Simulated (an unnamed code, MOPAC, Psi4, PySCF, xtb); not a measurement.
Two geometries of SMILES OB(O)[SiH](Cl)Cl (H₃BCl₂O₂Si), relaxed at B3LYP-D3(BJ)/def2-SVP with one dihedral held; other torsions can differ between them too.

Structure A

```
9

Si    -1.2097    -0.2579     0.2575
Cl    -1.7719     1.6723     0.8778
Cl    -2.2721    -0.7427    -1.4620
B      0.7766    -0.0867    -0.1238
O      1.3831     1.1233    -0.0196
O      1.4783    -1.1858    -0.4844
H     -1.6454    -1.1974     1.3209
H      0.7728     1.8290     0.2421
H      2.4115    -0.9896    -0.6602
```

Structure B

```
9

Si    -1.2091    -0.2790     0.3109
Cl    -1.8252     1.4477     1.3173
Cl    -2.1236    -0.3315    -1.5622
B      0.7870    -0.1461    -0.0222
O      1.3510     1.0110    -0.4958
O      1.4828    -1.3060    -0.0139
H     -1.7238    -1.4389     1.0809
H      1.5171     1.7228     0.1320
H      2.3969    -1.1806    -0.3174
```

Problem. Which is lower in energy at the level CCSD(T) on RHF/cc-pVDZ, frozen core // B3LYP-D3(BJ)/def2-SVP in the unnamed code, and by how much?

Solution. A is lower, by 43.15 kJ/mol (dihedral Si1–B4–O5–H8: 0° in A, 80° in B).

E(B) − E(A) in kJ/mol at the other levels, on the same two geometries: B3LYP/def2-TZVP // B3LYP-D3(BJ)/def2-SVP (Psi4) 37.35; B3LYP-D3(BJ)/def2-TZVP // B3LYP-D3(BJ)/def2-SVP (Psi4) 38.47; PBE/def2-TZVP // B3LYP-D3(BJ)/def2-SVP (Psi4) 39.03; PBE-D3(BJ)/def2-TZVP // B3LYP-D3(BJ)/def2-SVP (Psi4) 39.58; M06-2X/def2-TZVP // B3LYP-D3(BJ)/def2-SVP (Psi4) 38.37; RHF/cc-pVDZ // B3LYP-D3(BJ)/def2-SVP (unnamed code) 38.21; MP2 on RHF/cc-pVDZ, frozen core // B3LYP-D3(BJ)/def2-SVP (unnamed code) 43.38; CCSD on RHF/cc-pVDZ, frozen core // B3LYP-D3(BJ)/def2-SVP (unnamed code) 42.64; PM7, restricted, heats of formation // B3LYP-D3(BJ)/def2-SVP (MOPAC) 8.47; AM1, restricted, heats of formation // B3LYP-D3(BJ)/def2-SVP (MOPAC) 32.26; GFN1-xTB // B3LYP-D3(BJ)/def2-SVP (xtb) 26.06; restricted B3LYP/6-31G*, spherical d, density fitting // B3LYP-D3(BJ)/def2-SVP (PySCF) 39.58; restricted M06-2X/6-31G*, spherical d, density fitting // B3LYP-D3(BJ)/def2-SVP (PySCF) 40.65; restricted B3LYP/6-311+G**, spherical d, density fitting // B3LYP-D3(BJ)/def2-SVP (PySCF) 36.79; restricted B3LYP/LANL2DZ, with its core potentials past Ne // B3LYP-D3(BJ)/def2-SVP (PySCF) 38.58.
